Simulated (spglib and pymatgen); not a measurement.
Simulated powder pattern, Cu Kα1, λ = 1.54056 Å (kinematic, ideal powder, no thermal factors, no anomalous dispersion; the 14 strongest lines at most, above 1 %, up to 2θ = 90°):

| 2θ (°) | I/Imax (%) |
|---|---|
| 23.40 | 20 |
| 24.61 | 45 |
| 26.86 | 38 |
| 32.47 | 100 |
| 33.86 | 72 |
| 36.27 | 52 |
| 36.60 | 36 |
| 37.53 | 20 |
| 39.96 | 32 |
| 40.20 | 39 |
| 40.98 | 39 |
| 43.62 | 29 |
| 47.23 | 28 |
| 47.72 | 25 |

Problem. Pick the candidate that matches the pattern.
A) KHg3, I4/mmm (No. 139), a = b = 5.0995 Å, c = 9.1413 Å, α = β = γ = 90.00°
B) K3Na, Pm-3m (No. 221), a = b = c = 6.3693 Å, α = β = γ = 90.00°
C) K3Na, Fm-3m (No. 225), a = b = c = 10.1454 Å, α = β = γ = 90.00°
D) KF3, P2₁2₁2₁ (No. 19), a = 7.3713 Å, b = 7.5965 Å, c = 9.8979 Å, α = β = γ = 90.00°

Solution. D, KF3, P2₁2₁2₁ (No. 19), a = 7.3713 Å, b = 7.5965 Å, c = 9.8979 Å, α = β = γ = 90.00°

Other candidates: KHg3, DFT-relaxed, Materials Project mp-1185042; K3Na, DFT-relaxed, Materials Project mp-1184844; K3Na, DFT-relaxed, Materials Project mp-1184893.

Structure: Materials Project mp-867934, relaxed with DFT. (spglib and pymatgen; tolerance 0.01 Å.)
